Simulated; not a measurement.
Input file for the program: R-SVWN5/def2-TZVPP on C4H8O (SMILES CCC(C)=O).

Input for the program:
```yaml
crystal:
  periodic: [false, false, false]
  atoms:
    - {symbol: C, position_ang: [1.91992808, -0.11736161, -0.00902756]}
    - {symbol: C, position_ang: [0.52415374, 0.48267603, -0.07264705]}
    - {symbol: C, position_ang: [-0.59289340, -0.54167061, 0.01315283]}
    - {symbol: C, position_ang: [-2.00258818, 0.00667141, 0.05284808]}
    - {symbol: O, position_ang: [-0.37215566, -1.72978881, 0.05296241]}
    - {symbol: H, position_ang: [2.67814946, 0.66294822, -0.08613240]}
    - {symbol: H, position_ang: [2.07099269, -0.65380115, 0.92779516]}
    - {symbol: H, position_ang: [2.07342901, -0.83074524, -0.81823684]}
    - {symbol: H, position_ang: [0.36802370, 1.21622462, 0.72619163]}
    - {symbol: H, position_ang: [0.37823319, 1.04333939, -1.00335649]}
    - {symbol: H, position_ang: [-2.15853702, 0.54769838, 0.99017766]}
    - {symbol: H, position_ang: [-2.16564249, 0.72058989, -0.75756714]}
    - {symbol: H, position_ang: [-2.72109310, -0.80678051, -0.01616028]}
basis:
  gaussian:
    orbitals: def2-TZVPP
hamiltonian:
  xc: {name: SVWN5}
scf: {lower_state_search: off}
```

### Question
Give the final energy of this run.

### Answer
-230.5416 hartree.
